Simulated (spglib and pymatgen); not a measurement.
## Rb2TeO3: a form to analyse

Data:

```yaml
crystal:
  lattice:
    - [5.82333, -3.21803, 0.00000]
    - [5.82333, 3.21803, 0.00000]
    - [-0.64706, 0.00000, 7.48384]
  atoms:
    - { symbol: Rb, position: [0.00000, 0.00000, 0.00000] }
    - { symbol: Rb, position: [0.31842, 0.31842, 0.86333] }
    - { symbol: Rb, position: [0.68158, 0.68158, 0.13667] }
    - { symbol: Rb, position: [0.00000, 0.00000, 0.50000] }
    - { symbol: Te, position: [0.33781, 0.33781, 0.34446] }
    - { symbol: Te, position: [0.66219, 0.66219, 0.65554] }
    - { symbol: O, position: [0.16493, 0.61059, 0.21403] }
    - { symbol: O, position: [0.83507, 0.38941, 0.78597] }
    - { symbol: O, position: [0.38941, 0.83507, 0.78597] }
    - { symbol: O, position: [0.61059, 0.16493, 0.21403] }
    - { symbol: O, position: [0.81822, 0.81822, 0.73044] }
    - { symbol: O, position: [0.18178, 0.18178, 0.26956] }
```

Q: Reduce this cell to its standard setting and name the space group.

A: Monoclinic, point group 2/m, Pearson symbol mS24; the primitive cell holds 12 atoms. Sites, in one of the equivalent choices of origin:

Space group C2/m (No. 12); a = 11.6467 Å, b = 6.4361 Å, c = 7.5118 Å, α = γ = 90.00°, β = 94.94°

```
atom  site  symmetry       x       y       z
----  ----  --------  ------  ------  ------
Rb      2a       2/m  0.0000  0.0000  0.0000
Rb      4i         m  0.1816  0.5000  0.1367
Rb      2c       2/m  0.5000  0.5000  0.5000
Te      4i         m  0.3378  0.0000  0.3445
O       8j         1  0.3878  0.2228  0.2140
O       4i         m  0.1818  0.0000  0.2696
```

Coordinates from mp-8248 of the Materials Project (computed, not measured). By spglib and pymatgen, symprec 0.01 Å.
